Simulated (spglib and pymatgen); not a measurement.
```yaml
crystal:
  lattice:
    - [7.32327, 0.00000, 0.00000]
    - [-0.57538, 8.98603, 0.00000]
    - [-2.98262, -4.29647, 16.17307]
  atoms:
    - { symbol: Hf, position: [0.00000, 0.00000, 0.50000] }
    - { symbol: Hf, position: [0.00000, 0.00000, 0.00000] }
    - { symbol: Te, position: [0.54070, 0.71310, 0.59840] }
    - { symbol: Te, position: [0.45930, 0.28690, 0.40160] }
    - { symbol: Te, position: [0.23500, 0.66630, 0.67030] }
    - { symbol: Te, position: [0.76500, 0.33370, 0.32970] }
    - { symbol: Te, position: [0.20990, 0.44790, 0.22190] }
    - { symbol: Te, position: [0.79010, 0.55210, 0.77810] }
    - { symbol: Te, position: [0.54890, 0.27620, 0.17390] }
    - { symbol: Te, position: [0.45110, 0.72380, 0.82610] }
    - { symbol: Te, position: [0.64670, 0.42800, 0.60910] }
    - { symbol: Te, position: [0.35330, 0.57200, 0.39090] }
    - { symbol: Te, position: [0.71490, 0.49990, 0.11150] }
    - { symbol: Te, position: [0.28510, 0.50010, 0.88850] }
    - { symbol: Te, position: [0.71500, 0.29650, 0.83700] }
    - { symbol: Te, position: [0.28500, 0.70350, 0.16300] }
    - { symbol: Te, position: [0.34130, 0.25120, 0.76840] }
    - { symbol: Te, position: [0.65870, 0.74880, 0.23160] }
    - { symbol: Cl, position: [0.90430, 0.11350, 0.63080] }
    - { symbol: Cl, position: [0.09570, 0.88650, 0.36920] }
    - { symbol: Cl, position: [0.67570, 0.98420, 0.42450] }
    - { symbol: Cl, position: [0.32430, 0.01580, 0.57550] }
    - { symbol: Cl, position: [0.93090, 0.73750, 0.51780] }
    - { symbol: Cl, position: [0.06910, 0.26250, 0.48220] }
    - { symbol: Cl, position: [0.99510, 0.93850, 0.85160] }
    - { symbol: Cl, position: [0.00490, 0.06150, 0.14840] }
    - { symbol: Cl, position: [0.69800, 0.10630, 0.97610] }
    - { symbol: Cl, position: [0.30200, 0.89370, 0.02390] }
    - { symbol: Cl, position: [0.83500, 0.74130, 0.98470] }
    - { symbol: Cl, position: [0.16500, 0.25870, 0.01530] }
```

Question: Give it as an XYZ file.

Answer: 
```xyz
30
Lattice="7.3233 0.0000 0.0000 -0.5754 8.9860 0.0000 -2.9826 -4.2965 16.1731" Properties=species:S:1:pos:R:3 pbc="T T T"
Hf    -1.4913    -2.1482     8.0865
Hf     0.0000     0.0000     0.0000
Te     1.7646     3.8369     9.6780
Te     2.0007     0.8526     6.4951
Te    -0.6617     3.1075    10.8408
Te     4.4269     1.5821     5.3323
Te     0.6176     3.0715     3.5888
Te     3.1477     1.6181    12.5843
Te     3.3421     1.7348     2.8125
Te     0.4231     2.9548    13.3606
Te     2.6730     1.2290     9.8510
Te     1.0923     3.4605     6.3221
Te     4.6152     4.0131     1.8033
Te    -0.8499     0.6765    14.3698
Te     2.5691    -0.9318    13.5369
Te     1.1962     5.6213     2.6362
Te     0.0630    -1.0441    12.4274
Te     3.7022     5.7337     3.7457
Cl     4.6757    -1.6903    10.2020
Cl    -0.9104     6.3799     5.9711
Cl     3.1159     7.0202     6.8655
Cl     0.6493    -2.3306     9.3076
Cl     4.8485     4.4025     8.3744
Cl    -1.0832     0.2871     7.7987
Cl     4.2074     4.7745    13.7730
Cl    -0.4421    -0.0850     2.4001
Cl     2.1391    -3.2386    15.7865
Cl     1.6261     7.9281     0.3865
Cl     2.7514     2.4306    15.9256
Cl     1.0139     2.2589     0.2474
```

The structure is the DFT-relaxed one (GGA, GGA+U or r2SCAN) of Materials Project entry mp-29708. Analysis: spglib and pymatgen, 0.01 Å.
